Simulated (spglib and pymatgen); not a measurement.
```cif
data_Al4Dy4Pd4
_chemical_formula_sum 'Dy4 Al4 Pd4'
_space_group_name_H-M_alt 'Pnma'
_space_group_IT_number 62
_space_group_name_Hall '-P 2ac 2n'
_cell_length_a 6.88390
_cell_length_b 4.42942
_cell_length_c 7.73064
_cell_angle_alpha 90.000
_cell_angle_beta 90.000
_cell_angle_gamma 90.000
loop_
_atom_site_label
_atom_site_type_symbol
_atom_site_symmetry_multiplicity
_atom_site_Wyckoff_symbol
_atom_site_fract_x
_atom_site_fract_y
_atom_site_fract_z
_atom_site_occupancy
Dy1 Dy 4 c 0.03367 0.25000 0.32107 1
Al1 Al 4 c 0.14221 0.25000 0.93852 1
Pd1 Pd 4 c 0.22762 0.75000 0.11990 1
```

Q: Describe the stacking of atomic layers parallel to (001) and the surface mesh of an ideal cut.

A: Surface mesh 4.429 Å × 6.884 Å, angle 90.0°, area 30.49 Å². The stacking repeats (up to a lateral shift) every 7.731 Å. Layers (atoms within 0.1 Å grouped), per mesh:

```
layer  height (Å)  atoms  gap to next (Å)
-----  ----------  -----  ---------------
1            0.00     Dy             0.46
2            0.46     Pd             0.45
3            0.91     Al             0.95
4            1.86     Al             0.45
5            2.31     Pd             0.46
6            2.77     Dy             1.10
7            3.87     Dy             0.46
8            4.32     Pd             0.45
9            4.77     Al             0.95
10           5.72     Al             0.45
11           6.18     Pd             0.46
12           6.63     Dy             1.10
```

The structure is the DFT-relaxed one (GGA, GGA+U or r2SCAN) of Materials Project entry mp-1103382. Analysis: spglib and pymatgen, 0.01 Å.
